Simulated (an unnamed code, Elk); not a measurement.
## NaCuS2: X-ray structure factors from the self-consistent density

The structure of NaCuS2 used here is made up (a known structure type with other elements) and was relaxed beforehand with PBEsol. The aim is the Fourier transform of its all-electron density, F(hkl), set beside the sum over free spherical atoms that refinements use.

Main program and level: Elk 11.2.3 (patched build); DFT, PBE, all-electron APW+lo, Dirac cores, scalar-relativistic bands, static density, no spin.

The structure was built from a prototype and need not be the compound's stable phase.

## (1) Starting point

It takes space group Cmc2_1 (No. 36, orthorhombic). Conventional cell: a = 3.346 Å, b = 13.704 Å, c = 7.162 Å, α = 90.00°, β = 90.00°, γ = 90.00°. Nearest to Cu lie 4 S at 2.20 Å. Nearest to S lie 2 Cu at 2.20 Å and 2 Na at 2.79 Å. S has 2 Cu at 2.20 Å and 3 Na at 2.83 to 2.89 Å nearest. Nearest to Na lie 5 S at 2.79 to 2.89 Å. Farther neighbours and most contacts between anions are not listed.

## (2) Ground state and structure factors

An all-electron density is needed, since X-rays see the cores too. Task 0 finds the density and task 195 Fourier-transforms it; tshift is off so that phases refer to the origin typed.

elk.in reads:

```
tasks
  0
  195

xctype
  20

spinpol
  .false.

rgkmax
  7.0

gmaxvr
  14.0

lmaxo
  7

lmaxapw
  8

swidth
  0.002

tshift
  .false.

ramdisk
  .false.

hmaxvr
  5.5

maxscl
  120

epspot
  1e-06

sppath
  './'

avec
  3.16151042962 -12.94836187946 0.00000000000
  3.16151042962 12.94836187946 0.00000000000
  0.00000000000 0.00000000000 13.53417612850

atoms
  3
  'Cu.in'
  2
  0.1333826880 0.8666173120 0.5390203816   0.000000 0.000000 0.000000
  0.8666173120 0.1333826880 0.0390203816   0.000000 0.000000 0.000000
  'S.in'
  4
  0.5568882285 0.4431117715 0.4046023577   0.000000 0.000000 0.000000
  0.7095467370 0.2904532630 0.6764809684   0.000000 0.000000 0.000000
  0.2904532630 0.7095467370 0.1764809684   0.000000 0.000000 0.000000
  0.4431117715 0.5568882285 0.9046023577   0.000000 0.000000 0.000000
  'Na.in'
  2
  0.6331934001 0.3668065999 0.0432962924   0.000000 0.000000 0.000000
  0.3668065999 0.6331934001 0.5432962924   0.000000 0.000000 0.000000

ngridk
  7 7 3
```

Launch:

```
> OMP_NUM_THREADS=4 elk
```

Numbers of over 12 decimals in the logs are rounded to 6 here.

The log of the run:

```text
┌─────────────────────────┐
│ Elk code version 11.2.3 │
└─────────────────────────┘

All units are atomic (Hartree, Bohr, etc.)

┌─────────────────────────────────────────────────┐
│ Ground-state run starting from atomic densities │
└─────────────────────────────────────────────────┘

Lattice vectors :
   3.161510430      -12.94836188       0.000000000
   3.161510430       12.94836188       0.000000000
   0.000000000       0.000000000       13.53417613

Reciprocal lattice vectors :
  0.9936999177     -0.2426247183       0.000000000
  0.9936999177      0.2426247183      -0.000000000
  -0.000000000       0.000000000      0.4642458652

Unit cell volume      :    1108.080385
Brillouin zone volume :   0.2238557932

Muffin-tin inner radius fraction :   0.1000000000E-01

Nuclei treated as point charges

Species : 1 (Cu)
 parameters loaded from : Cu.in
 name : copper
 nuclear charge    :   -29.00000000
 electronic charge :    29.00000000
 atomic mass :    115837.2717
 muffin-tin radius :    2.139536376
 number of radial points in muffin-tin :    993
 inner part over the whole radius :   0.9917165029E-02
 number on inner part of muffin-tin    :    699
 approximate nuclear radius :   0.7406004541E-04
 number of mesh points to nuclear radius :    338
 atomic positions (lattice), magnetic fields (Cartesian) :
  1 :   0.13338269  0.86661731  0.53902038    0.00000000  0.00000000  0.00000000
  2 :   0.86661731  0.13338269  0.03902038    0.00000000  0.00000000  0.00000000

Species : 2 (S)
 parameters loaded from : S.in
 name : sulphur
 nuclear charge    :   -16.00000000
 electronic charge :    16.00000000
 atomic mass :    58450.91931
 muffin-tin radius :    1.961241678
 number of radial points in muffin-tin :    793
 inner part over the whole radius :   0.9854304446E-02
 number on inner part of muffin-tin    :    552
 approximate nuclear radius :   0.6195814986E-04
 number of mesh points to nuclear radius :    252
 atomic positions (lattice), magnetic fields (Cartesian) :
  1 :   0.55688823  0.44311177  0.40460236    0.00000000  0.00000000  0.00000000
  2 :   0.70954674  0.29045326  0.67648097    0.00000000  0.00000000  0.00000000
  3 :   0.29045326  0.70954674  0.17648097    0.00000000  0.00000000  0.00000000
  4 :   0.44311177  0.55688823  0.90460236    0.00000000  0.00000000  0.00000000

Species : 3 (Na)
 parameters loaded from : Na.in
 name : sodium
 nuclear charge    :   -11.00000000
 electronic charge :    11.00000000
 atomic mass :    41907.78703
 muffin-tin radius :    2.200000000
 number of radial points in muffin-tin :    793
 inner part over the whole radius :   0.9883648912E-02
 number on inner part of muffin-tin    :    551
 approximate nuclear radius :   0.5574345702E-04
 number of mesh points to nuclear radius :    238
 atomic positions (lattice), magnetic fields (Cartesian) :
  1 :   0.63319340  0.36680660  0.04329629    0.00000000  0.00000000  0.00000000
  2 :   0.36680660  0.63319340  0.54329629    0.00000000  0.00000000  0.00000000

Total number of atoms per unit cell :    8
Total muffin-tin volume :    297.6528018
 ratio of muffin-tin to unit cell volume :   0.2686202246

Spin treatment :
 spin-unpolarised

Number of Bravais lattice symmetries :    8
Number of crystal symmetries         :    4
Crystal has no inversion symmetry
Complex Hermitian eigensolver will be used

k-point grid :      7     7     3
k-point offset :    0.000000000       0.000000000       0.000000000
k-point set is reduced with full crystal symmetry group
Total number of k-points :       48

Muffin-tin radius times maximum |G+k| :    7.000000000
 using average radius
Maximum |G+k| for APW functions       :    3.389001831
Maximum (1/2)|G+k|²                   :    5.742666707
Maximum |G| for potential and density :    14.00000000
Constant for pseudocharge density :    8
 order of it for each species :   15  15  15
 order of it for pair densities of each species (exact exchange by exxq0 0: 16) :   10   8  11
Radial integration step length :    1

[...]
correlation                 :     -6.051555
 electron entropic           :    -0.50187641484909E-05
 total energy                :     -5232.1237822951

Density of states at Fermi energy :   0.1231112090
 (states/Hartree/unit cell)

Estimated indirect band gap :   0.3214635072E-01
 from k-point 1 to k-point 44
Estimated direct band gap   :   0.4308109165E-01
 at k-point 2

Charges :
 core                        :    68.00000000
 valence                     :    76.00000000
 interstitial                :    14.26418876
 muffin-tins (core leakage)
  species : 1 (Cu)
[...]
species : 2 (S)
[...]
species : 3 (Na)
[...]
total in muffin-tins        :    129.7358112
 total calculated charge     :    143.9972428
 total charge                :    144.0000000
 error                       :   0.2757184085E-02

RMS change in Kohn-Sham potential (target) :   0.7796883741     (  0.1000000000E-05)
Absolute change in total energy (target)   :    1.164171548     (  0.1000000000E-03)

[... loops 3 to 16 left out ...]

┌──────────────────┐
│ Loop number : 17 │
└──────────────────┘

Energies :
 Fermi                       :     0.110954
 sum of occupied eigenvalues :     -2967.1255438687
 electron kinetic            :      5295.7969359391
 core electron kinetic       :      4773.5336171813
 Coulomb                     :     -10261.031445986
 Coulomb potential           :     -7917.4490322911
 nuclear-nuclear             :     -667.21359062097
 electron-nuclear            :     -11284.770768332
 Hartree                     :      1690.9529129672
 Madelung                    :     -6302.3069298407
 xc potential                :     -345.47344751672
 exchange                    :     -260.51346618325
 correlation                 :     -6.090676
 electron entropic           :    -0.11945296671153E-05
 total energy                :     -5231.8386530973

Density of states at Fermi energy :   0.2716833900E-01
 (states/Hartree/unit cell)

Estimated indirect band gap :   0.3350353525E-01
 from k-point 1 to k-point 12
Estimated direct band gap   :   0.4701202058E-01
 at k-point 2

Charges :
 core                        :    68.00000000
 valence                     :    76.00000000
 interstitial                :    13.35983719
 muffin-tins (core leakage)
  species : 1 (Cu)
[...]
species : 2 (S)
[...]
species : 3 (Na)
[...]
total in muffin-tins        :    130.6401628
 total calculated charge     :    143.9973928
 total charge                :    144.0000000
 error                       :   0.2607247116E-02

RMS change in Kohn-Sham potential (target) :   0.6482826547E-06 (  0.1000000000E-05)
Absolute change in total energy (target)   :   0.3208849921E-04 (  0.1000000000E-03)

Convergence targets achieved

┌──────────────────┐
│ Loop number : 18 │
└──────────────────┘

Energies :
 Fermi                       :     0.110954
 sum of occupied eigenvalues :     -2967.1255386097
 electron kinetic            :      5295.7969265397
 core electron kinetic       :      4773.5336122721
 Coulomb                     :     -10261.031436144
 Coulomb potential           :     -7917.4490303727
 nuclear-nuclear             :     -667.21359062097
 electron-nuclear            :     -11284.770750530
 Hartree                     :      1690.9529050071
 Madelung                    :     -6302.3069209578
 xc potential                :     -345.47343477674
 exchange                    :     -260.51346552587
 correlation                 :     -6.090676
 electron entropic           :    -0.11945463988163E-05
 total energy                :     -5231.8386520081

Density of states at Fermi energy :   0.2716878249E-01
 (states/Hartree/unit cell)

Estimated indirect band gap :   0.3350345265E-01
 from k-point 1 to k-point 12
Estimated direct band gap   :   0.4701193955E-01
 at k-point 2

Charges :
 core                        :    68.00000000
 valence                     :    76.00000000
 interstitial                :    13.35983729
 muffin-tins (core leakage)
  species : 1 (Cu)
[...]
species : 2 (S)
[...]
atom 4                    :    13.76091497     (  0.3427523010E-03)
  species : 3 (Na)
   atom 1                    :    10.05470941     ( -0.9715865668E-07)
   atom 2                    :    10.05470941     ( -0.9715865668E-07)
 total in muffin-tins        :    130.6401627
 total calculated charge     :    143.9973928
 total charge                :    144.0000000
 error                       :   0.2607247273E-02

┌──────────────────────────────┐
│ Self-consistent loop stopped │
└──────────────────────────────┘

Warning : core states of species 1 leak from the muffin-tin :   0.6642598752E-03

Warning : core states of species 2 leak from the muffin-tin :   0.3429141084E-03

Wrote STATE.OUT
```

It took 3.4 min on 4 threads of Arm Neoverse V2, shared host; peak memory 0.26 GiB; 12 min of CPU time.

SFACRHO.OUT:

```text

h k l indices transformed by vhmat matrix:
   1.000000000       0.000000000       0.000000000    
   0.000000000       1.000000000       0.000000000    
   0.000000000       0.000000000       1.000000000    

      h      k      l  multipl.   |H|            Re(F)            Im(F)           |F|

      0      0      0      1   0.0000000       144.00000     -0.23815465E-15   144.00000    
      0      0      1      1  0.46424587      0.96110653E-15  0.72082990E-14  0.72720905E-14
      0      0     -1      1  0.46424587      0.96110653E-15 -0.72082990E-14  0.72720905E-14
     -1      1      0      1  0.48524944      -11.553492     -0.19222131E-14   11.553492    
      1     -1      0      1  0.48524944      -11.553492      0.19222131E-14   11.553492    
      1     -1     -1      1  0.67155881      -9.6423307      -54.970871       55.810136    
      1     -1      1      1  0.67155881       9.6423307      -54.970871       55.810136    
     -1      1     -1      1  0.67155881       9.6423307       54.970871       55.810136    
     -1      1      1      1  0.67155881      -9.6423307       54.970871       55.810136    
      0      0     -2      1  0.92849173       54.440336      -30.057911       62.187042    
      0      0      2      1  0.92849173       54.440336       30.057911       62.187042    
      2     -2      0      1  0.97049887      -49.984648     -0.19462407E-13   49.984648    
     -2      2      0      1  0.97049887      -49.984648      0.19462407E-13   49.984648    
      0     -1      0      2   1.0228911      -8.8052114     -0.38444261E-14   8.8052114    
     -1      0      0      2   1.0228911      -8.8052114      0.19222131E-14   8.8052114    
      1     -1     -2      1   1.0476468       13.846375       38.412837       40.832195    
     -1      1     -2      1   1.0476468       13.846375       38.412837       40.832195    
      1     -1      2      1   1.0476468       13.846375      -38.412837       40.832195
```

Elk indexes on the primitive cell of elk.in and gives |H| = 4π sin θ/λ in inverse bohr. Below, one row stands for each form hkl of the conventional cell (m members, Friedel mates merged), F is for one primitive cell and the density is static (no thermal factor). Free-atom factors are Waasmaier and Kirfel's, and R is Σm||F|−|F'||/Σm|F|.

```csv
hkl,m,sin θ/λ (Å⁻¹),"abs F, DFT",neutral atoms,diff.,abs of complex diff.
001,2,0.070,0.000,0.000,+0.000,0.000
020,2,0.073,11.553,11.505,+0.048,0.048
021,4,0.101,55.810,55.842,-0.032,0.079
002,2,0.140,62.187,62.698,-0.511,0.512
040,2,0.146,49.985,50.708,-0.723,0.723
110,4,0.154,8.805,7.886,+0.919,0.919
022,4,0.158,40.832,40.358,+0.474,0.494
041,4,0.162,34.472,34.043,+0.428,0.494
111,8,0.169,30.544,31.063,-0.519,0.657
130,4,0.185,19.869,20.294,-0.425,0.425
131,8,0.198,44.319,44.376,-0.057,0.378
042,4,0.202,63.587,64.767,-1.179,1.194
112,8,0.208,27.189,27.384,-0.195,0.338
003,2,0.209,0.000,0.000,+0.000,0.000
```

## (3) The highest occupied states alone

An energy window below the Fermi level keeps the highest occupied states, to see at which angles they scatter; shallow core shells can lie inside it and anion s states outside. No new self-consistency is needed.

Changes to elk.in since step 2:

```diff
@@ -1,3 +1,2 @@
 tasks
-  0
   195
@@ -40,2 +39,5 @@
 
+wsfac
+  -0.440290 0.410950
+
 sppath
```

Launch:

```
> OMP_NUM_THREADS=4 elk
```

The log of the run:

```text
┌─────────────────────────────────┐
│ Elk code version 11.2.3 started │
└─────────────────────────────────┘

Info(readinput): the functional depends on the density's gradient
 muffin-tin radial points multiplied by    2.00000
 (not where nrmtscf is given)

┌────────────────────┐
│ Current task : 195 │
└────────────────────┘
Info(checkmt): changed muffin-tin radius of species 1 (Cu) from   2.4000 to   2.1395
Info(checkmt): changed muffin-tin radius of species 2 (S) from   2.2000 to   1.9612

Info(sfacrho): density structure factors written to SFACRHO.OUT

 Energy window :  -0.4402900000      0.4109500000

┌──────────────────┐
│ Elk code stopped │
└──────────────────┘
```

Elapsed: 20 s, on 4 threads; peak memory 0.2 GiB.

States within 15 eV below the Fermi level hold 48.00 electrons; any levels below the window count with the cores. Their amplitudes can exceed the total, where window and core parts have opposite phase:

| hkl | sin θ/λ (Å⁻¹) | abs F, window | abs F, all |
| --- | --- | --- | --- |
| 001 | 0.070 | 0.000 | 0.000 |
| 020 | 0.073 | 3.461 | 11.553 |
| 021 | 0.101 | 24.829 | 55.810 |
| 002 | 0.140 | 14.839 | 62.187 |
| 040 | 0.146 | 11.639 | 49.985 |
| 110 | 0.154 | 3.268 | 8.805 |
| 022 | 0.158 | 9.324 | 40.832 |
| 041 | 0.162 | 8.077 | 34.472 |
| 111 | 0.169 | 7.239 | 30.544 |
| 130 | 0.185 | 10.654 | 19.869 |

## (4) Another functional

The difference from free atoms is small, so it is set against the change that LDA (Perdew-Wang) makes.

Changes to elk.in since step 3:

```diff
@@ -1,2 +1,3 @@
 tasks
+  0
   195
@@ -4,3 +5,3 @@
 xctype
-  20
+  3
 
@@ -39,5 +40,2 @@
 
-wsfac
-  -0.440290 0.410950
-
 sppath
```

Launch:

```
> OMP_NUM_THREADS=4 elk
```

The log of the run:

```text
┌─────────────────────────┐
│ Elk code version 11.2.3 │
└─────────────────────────┘

All units are atomic (Hartree, Bohr, etc.)

┌─────────────────────────────────────────────────┐
│ Ground-state run starting from atomic densities │
└─────────────────────────────────────────────────┘

Lattice vectors :
   3.161510430      -12.94836188       0.000000000
   3.161510430       12.94836188       0.000000000
   0.000000000       0.000000000       13.53417613

Reciprocal lattice vectors :
  0.9936999177     -0.2426247183       0.000000000
[...]
species : 3 (Na)
   atom 1                    :    10.05928610     ( -0.1555072450E-05)
   atom 2                    :    10.05928610     ( -0.1555072450E-05)
 total in muffin-tins        :    130.6050522
 total calculated charge     :    143.9973411
 total charge                :    144.0000000
 error                       :   0.2658944158E-02

┌──────────────────────────────┐
│ Self-consistent loop stopped │
└──────────────────────────────┘

Warning : core states of species 1 leak from the muffin-tin :   0.6931749088E-03

Warning : core states of species 2 leak from the muffin-tin :   0.3407272844E-03

Wrote STATE.OUT
[key lines of the parts left out:]
total energy                :     -5220.5172629603
```

Wall time 2.8 min (4 threads); peak memory 0.25 GiB.

Against the first run R = 0.08 %; the largest change is -0.084 at 004.

## (5) A coarser k-mesh

About half the k-points along each axis test the sampling.

Changes to elk.in since step 4:

```diff
@@ -5,3 +5,3 @@
 xctype
-  3
+  20
 
@@ -66,2 +66,2 @@
 ngridk
-  7 7 3
+  4 4 2
```

Launch:

```
> OMP_NUM_THREADS=4 elk
```

The log of the run:

```text
┌─────────────────────────┐
│ Elk code version 11.2.3 │
└─────────────────────────┘

All units are atomic (Hartree, Bohr, etc.)

┌─────────────────────────────────────────────────┐
│ Ground-state run starting from atomic densities │
└─────────────────────────────────────────────────┘

Lattice vectors :
   3.161510430      -12.94836188       0.000000000
   3.161510430       12.94836188       0.000000000
   0.000000000       0.000000000       13.53417613

Reciprocal lattice vectors :
  0.9936999177     -0.2426247183       0.000000000
[...]
species : 3 (Na)
   atom 1                    :    10.05455079     ( -0.9715865268E-07)
   atom 2                    :    10.05455079     ( -0.9715865268E-07)
 total in muffin-tins        :    130.6403429
 total calculated charge     :    143.9973944
 total charge                :    144.0000000
 error                       :   0.2605634120E-02

┌──────────────────────────────┐
│ Self-consistent loop stopped │
└──────────────────────────────┘

Warning : core states of species 1 leak from the muffin-tin :   0.6647127368E-03

Warning : core states of species 2 leak from the muffin-tin :   0.3428657533E-03

Wrote STATE.OUT
[key lines of the parts left out:]
total energy                :     -5231.8393388194
```

Run time: 82 s. Hardware: 4 threads; peak memory 0.26 GiB; 3.9 min of CPU time.

Against the first run R = 0.02 %; the largest change is -0.050 at 200.

## (6) Settings against the effect

```csv
run,R against the first run (%),"R against neutral atoms, low angle (%)",wall time
"PBE, rgkmax 7",0.00,1.13,3.4 min
LDA (Perdew-Wang),0.08,1.12,2.8 min
k-mesh 4×4×2,0.02,1.14,82 s
```

## (7) What came out

| Quantity | Value |
| --- | --- |
| R against neutral atoms, sin θ/λ < 0.3 Å⁻¹ | 1.13 % |
| R against neutral atoms, 0.3 to 0.53 Å⁻¹ | 0.59 % |

In words: Independent neutral atoms miss the calculated amplitudes by R = 1.13 % below 0.3 Å⁻¹ and 0.59 % from there to 0.53 Å⁻¹; by shells, 0.57 % below 0.15 Å⁻¹ (4 forms), 1.19 % 0.15 to 0.3 (24 forms), 0.81 % 0.3 to 0.45 (57 forms), 0.36 % above 0.45 (57 forms). Bonding, aspherical density and the tables' own atoms all enter these figures, and the runs don't part them. The largest change of an amplitude is -1.18 electrons, at 042. R counts amplitudes alone; phases shift too. The window's part falls from 48.0 electrons at the origin to at most 4.97 between 0.45 and 0.53 Å⁻¹, where compact states inside the window still scatter. Below 0.3 Å⁻¹ the changes that finished (LDA (Perdew-Wang) and k-mesh 4×4×2) move F by R = 0.07 % at most, against the 1.13 % that separates it from free atoms. The basis has no finished test. These runs have no spin, though d or f shells may be open. Part of the difference isn't bonding: the tables are fits to free atoms and ions calculated by other methods than this functional. Thermal motion, anomalous dispersion and extinction are left out.

[Logs are printed without paths, hosts, clocks, repeated set-up lines and the standing remarks that a program may print on its own settings, such as how far it seeks lower states.]

[Hosts, paths, dates, database ids (printed as entryN), source tags and the programs' standing remarks are cut or masked in the printed files.]
